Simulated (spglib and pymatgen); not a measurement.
Input:

```
Pm3Pr
1.0
   -2.60346     2.60346     5.17401
    2.60346    -2.60346     5.17401
    2.60346     2.60346    -5.17401
Pr Pm
1 3
Direct
  0.00000   0.00000   0.00000
  0.75000   0.25000   0.50000
  0.25000   0.75000   0.50000
  0.50000   0.50000   0.00000
```

Task: What is the symmetry of this crystal? Give space group, standard cell and sites.

Result: Tetragonal, point group 4/mmm, Pearson symbol tI8; the primitive cell holds 4 atoms. Sites, in one of the equivalent choices of origin:

Space group I4/mmm (No. 139); a = b = 5.207 Å, c = 10.348 Å, α = β = γ = 90.00°

```csv
atom,site,symmetry,x,y,z
Pr,2a,4/mmm,0.0000,0.0000,0.0000
Pm,4d,-4m2,0.0000,0.5000,0.2500
Pm,2b,4/mmm,0.0000,0.0000,0.5000
```

Structure: Materials Project mp-1186526, relaxed with DFT. By spglib and pymatgen, symprec 0.01 Å.
